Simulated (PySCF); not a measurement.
Gas-phase reaction: 3 SiHF3 ⇌ SiH3F + 2 SiF4

Computed with PySCF and rigid-rotor harmonic-oscillator thermochemistry at 1 bar. The comparison is the NASA 1993 polynomial table, which mixes measured and estimated data. After a fit of one offset per element over all species, the range-separated, M06-2X, PBE0/def2-QZVP and CCSD(T)/def2-TZVPP enthalpies, where run, lie to one side of the table for SiH3F (+16 kJ/mol): a fault of the table's entry, another state or a shared error of the levels is possible; this was not checked at source. † marks an energy on the PBE0/def2-TZVP geometry and frequencies; other levels use their own. MP2 freezes the core. 6-31G* has spherical d functions here. All species are closed-shell singlets. B3LYP is the form with VWN-RPA correlation. For this reaction the table lies outside the span of B3LYP, CCSD(T), M06-2X, MP2, PBE0, r2SCAN, ωB97M-V, ωB97X-V in their largest bases here; which side is off was not settled. MP2 isn't extrapolated to the basis-set limit; its ΔH°(298 K) is 21.1 kJ in def2-SVP and 22.6 kJ in def2-TZVPP. The harmonic model lacks anharmonicity and excited electronic states, which grow with temperature; levels with a mode under 35 cm⁻¹ are left out. The table's entry may be an old estimate for SiHF3, SiH3F (not checked at source).

```
level               ΔH°(298 K), kJ  minus table  ΔG°(1400 K), kJ
------------------  --------------  -----------  ---------------
table                         -4.0            -             32.9
B3LYP/6-31G*                  23.3         27.3             58.8
B3LYP/def2-TZVP†              25.7         29.7             63.1
HF/def2-TZVP†                 13.7         17.7             51.0
MP2/def2-SVP†                 21.1         25.1             58.4
MP2/def2-TZVPP†               22.6         26.6             60.0
PBE0/def2-QZVP†               21.7         25.7             59.0
PBE0/def2-SVP†                22.6         26.6             59.9
ωB97M-V/def2-TZVP†            23.2         27.2             60.6
```
